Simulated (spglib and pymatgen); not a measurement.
**NiSb$_{2}$: one structure**

```cif
data_Ni2Sb4
_chemical_formula_sum 'Ni2 Sb4'
_space_group_name_H-M_alt 'Pnnm'
_space_group_IT_number 58
_space_group_name_Hall '-P 2 2n'
_cell_length_a 5.27078
_cell_length_b 6.29966
_cell_length_c 3.81377
_cell_angle_alpha 90.000
_cell_angle_beta 90.000
_cell_angle_gamma 90.000
loop_
_atom_site_label
_atom_site_type_symbol
_atom_site_symmetry_multiplicity
_atom_site_Wyckoff_symbol
_atom_site_fract_x
_atom_site_fract_y
_atom_site_fract_z
_atom_site_occupancy
Ni1 Ni 2 a 0.00000 0.00000 0.00000 1
Sb1 Sb 4 g 0.21630 0.35992 0.00000 1
```

Question: List the strongest reflections for Fe Kα radiation (λ = 1.93735 Å).

Answer: Simulated powder pattern, Fe Kα, λ = 1.93735 Å (kinematic, ideal powder, no thermal factors, no anomalous dispersion; the 30 strongest lines at most, above 1 %, up to 2θ = 90°):

| 2θ (°) | d (Å) | I/Imax (%) | hkl |
|---|---|---|---|
| 27.73 | 4.042 | 4.6 | (110) |
| 34.54 | 3.262 | 18 | (011) |
| 36.54 | 3.090 | 28 | (101) |
| 40.88 | 2.774 | 100 | (111) |
| 41.99 | 2.704 | 75 | (120) |
| 43.13 | 2.635 | 16 | (200) |
| 46.96 | 2.431 | 6.0 | (210) |
| 52.10 | 2.206 | 4.7 | (121) |
| 56.39 | 2.050 | 51 | (211) |
| 57.27 | 2.021 | 6.5 | (220) |
| 59.55 | 1.951 | 6.1 | (130) |
| 61.06 | 1.907 | 22 | (002) |
| 63.55 | 1.839 | 33 | (031) |
| 65.69 | 1.786 | 7.4 | (221) |
| 67.80 | 1.737 | 9.2 | (131) |
| 69.83 | 1.692 | 7.9 | (310) |
| 74.75 | 1.596 | 1.7 | (301) |
| 75.91 | 1.575 | 3.4 | (040) |
| 76.87 | 1.558 | 27 | (122) |
| 77.54 | 1.547 | 11 | (311) |
| 77.66 | 1.545 | 6.1 | (202) |
| 78.29 | 1.534 | 8.9 | (320) |
| 79.87 | 1.509 | 1.8 | (140) |
| 79.91 | 1.508 | 7.8 | (231) |
| 80.42 | 1.500 | 2.7 | (212) |
| 85.76 | 1.423 | 3.2 | (321) |
| 88.59 | 1.387 | 4.0 | (222) |

Coordinates from mp-19895 of the Materials Project (computed, not measured). Worked out with spglib and pymatgen to 0.01 Å.
